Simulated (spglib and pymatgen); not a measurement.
Total pair distribution g(r) of the ideal crystal, all pairs weighted alike, broadened by a Gaussian of σ = 0.08 Å:

(r (Å), g(r)): (2.1, 0.00); (2.2, 0.06); (2.3, 0.62); (2.4, 1.31); (2.5, 0.59); (2.6, 0.06); (2.7, 0.00); (2.8, 0.01); (2.9, 0.30); (3.0, 2.10); (3.1, 3.03); (3.2, 0.94); (3.3, 0.44); (3.4, 2.52); (3.5, 4.45); (3.6, 2.26); (3.7, 0.31); (3.8, 0.12); (3.9, 0.68); (4.0, 0.96); (4.1, 0.79); (4.2, 0.84); (4.3, 0.33); (4.4, 0.82); (4.5, 2.18); (4.6, 1.37); (4.7, 0.95); (4.8, 1.32); (4.9, 0.76); (5.0, 0.99); (5.1, 0.91); (5.2, 0.47); (5.3, 0.22); (5.4, 0.04); (5.5, 0.00); (5.6, 0.09); (5.7, 0.74); (5.8, 1.73); (5.9, 1.44); (6.0, 0.52)

Task: To which candidate does the pair distribution belong?
(A) KCeSe4, P4/nbm, origin choice 1 (No. 125), a = b = 6.4044 Å, c = 8.3788 Å, α = β = γ = 90.00°
(B) K(CuSe)2, I4/mmm (No. 139), a = b = 3.9342 Å, c = 13.8282 Å, α = β = γ = 90.00°
(C) K(CoSe)2, I4/mmm (No. 139), a = b = 3.8976 Å, c = 13.3405 Å, α = β = γ = 90.00°
(D) K3VSe4, I-42m (No. 121), a = b = 7.0077 Å, c = 12.9771 Å, α = β = γ = 90.00°

Result: A, KCeSe4, P4/nbm, origin choice 1 (No. 125), a = b = 6.4044 Å, c = 8.3788 Å, α = β = γ = 90.00°

Other candidates: K(CuSe)2, DFT-relaxed, Materials Project mp-567657; K3VSe4, DFT-relaxed, Materials Project mp-1147776; K(CoSe)2, DFT-relaxed, Materials Project mp-4668.

Coordinates from mp-22395 of the Materials Project (computed, not measured). Worked out with spglib and pymatgen to 0.01 Å.
